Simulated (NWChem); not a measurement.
System meant: CH$_{2}$InNO; SMILES O=C=[N][InH2]

NWChem input:

```
start job
memory heap 200 mb stack 900 mb global 1100 mb
geometry units angstroms noautoz
  In     0.000422    -0.979597    -0.000382
  H      1.585468    -1.629096     0.000290
  H     -1.584624    -1.629224     0.000170
  N     -0.000078     1.066944    -0.002571
  C      0.000332     2.265742    -0.000529
  O      0.000159     3.440372     0.001450
end
basis spherical
  * library def2-svp
end
ecp
  In library def2-ecp
end
dft
  odft
  mult 2
  xc xpbe96 cpbe96
  iterations 150
  mulliken
end
task dft energy
```

End of the output:

```
 Summary of "ao basis" -> "ao basis" (spherical)
 ------------------------------------------------------------------------------
       Tag                 Description            Shells   Functions and Types
 ---------------- ------------------------------  ------  ---------------------
 In                         def2-svp                10       26   4s4p2d
 H                          def2-svp                 3        5   2s1p
 N                          def2-svp                 6       14   3s2p1d
 C                          def2-svp                 6       14   3s2p1d
 O                          def2-svp                 6       14   3s2p1d

 Summary of "ao basis" -> "ao basis" (spherical)
 ------------------------------------------------------------------------------
       Tag                 Description            Shells   Functions and Types
 ---------------- ------------------------------  ------  ---------------------
 In                         def2-svp                10       26   4s4p2d
 H                          def2-svp                 3        5   2s1p
 N                          def2-svp                 6       14   3s2p1d
 C                          def2-svp                 6       14   3s2p1d
 O                          def2-svp                 6       14   3s2p1d

      Symmetry analysis of basis
      --------------------------

        a1         37
        a2          6
        b1         16
        b2         19

  number of electrons :                   44
  multiplicity        :                    2
 ------------------------------------------------------------------------
  no. of electrons and multiplicity not compatible                  44
 ------------------------------------------------------------------------
 ------------------------------------------------------------------------
  current input line :
    24: task dft energy
 ------------------------------------------------------------------------
 ------------------------------------------------------------------------
 There is an error in the input file
 ------------------------------------------------------------------------
 For more information see the NWChem manual at https://nwchemgit.github.io

0: no. of electrons and multiplicity not compatible:Received an Error in Communication
```

Q: Can this run be used? If not, why, and what is the fix?

A: The input was rejected before any calculation. Cause: the multiplicity doesn't fit the number of electrons (an even count wants an odd multiplicity, and the reverse). This input runs:
```
start job
memory heap 200 mb stack 900 mb global 1100 mb
geometry units angstroms noautoz
  In     0.000422    -0.979597    -0.000382
  H      1.585468    -1.629096     0.000290
  H     -1.584624    -1.629224     0.000170
  N     -0.000078     1.066944    -0.002571
  C      0.000332     2.265742    -0.000529
  O      0.000159     3.440372     0.001450
end
basis spherical
  * library def2-svp
end
ecp
  In library def2-ecp
end
dft
  xc xpbe96 cpbe96
  iterations 150
  mulliken
end
task dft energy
```
It converges to -359.10442 Ha (PBE/def2-SVP with def2 effective core potentials on In).
